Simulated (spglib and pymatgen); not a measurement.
# Mg2Rh: a form to analyse

This cell was written in a non-standard basis with a shifted origin.

```
CELL_PARAMETERS angstrom
     -3.17190     0.00000    10.10859
      1.58595    -1.58595     5.05430
      0.00000     3.17190   -10.10859
ATOMIC_POSITIONS crystal
  Mg 0.94881 0.91191 0.73409
  Mg 0.23445 0.48319 0.01973
  Rh 0.59163 0.19755 0.37691
```

Question: Find the space group, the conventional cell and the occupied Wyckoff positions.

Answer: Tetragonal, point group 4/mmm, Pearson symbol tI6; the primitive cell holds 3 atoms. Sites, in one of the equivalent choices of origin:

Space group I4/mmm (No. 139); a = 3.172 Å, b = 3.172 Å, c = 10.109 Å, α = 90.00°, β = 90.00°, γ = 90.00°

| atom | site | symmetry | x | y | z |
|---|---|---|---|---|---|
| Mg | 4e | 4mm | 0.0000 | 0.0000 | 0.3572 |
| Rh | 2a | 4/mmm | 0.0000 | 0.0000 | 0.0000 |

Coordinates from mp-12693 of the Materials Project (computed, not measured). Worked out with spglib and pymatgen to 0.01 Å.
